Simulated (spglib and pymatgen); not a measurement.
Space group Pnma (No. 62); a = 7.4491 Å, b = 14.4311 Å, c = 7.5307 Å, α = β = γ = 90.00°

| atom | site | symmetry | x | y | z |
|---|---|---|---|---|---|
| Ho | 8d | 1 | 0.1562 | 0.6222 | 0.3327 |
| Ho | 8d | 1 | 0.4982 | 0.0936 | 0.3200 |
| Ho | 4c | .m. | 0.1819 | 0.2500 | 0.4887 |
| Pt | 8d | 1 | 0.1844 | 0.0414 | 0.5326 |
| Pt | 4c | .m. | 0.0475 | 0.2500 | 0.8874 |
| Pt | 4c | .m. | 0.3161 | 0.2500 | 0.1419 |

**Question.** Decompose the zone-centre vibrations into irreducible representations and say which are IR or Raman active.

**Answer.** Point group mmm, 36 atoms in the primitive cell, 108 modes. Γ = 15Ag + 12B1g + 15B2g + 12B3g + 12Au + 15B1u + 12B2u + 15B3u. Acoustic: B1u + B2u + B3u. IR active: 14B1u + 11B2u + 14B3u. Raman active: 15Ag + 12B1g + 15B2g + 12B3g. Silent: 12Au. (Labels as in phonopy's character tables, standard setting.)

Structure: Materials Project mp-1198999, relaxed with DFT. Worked out with spglib and pymatgen to 0.01 Å.
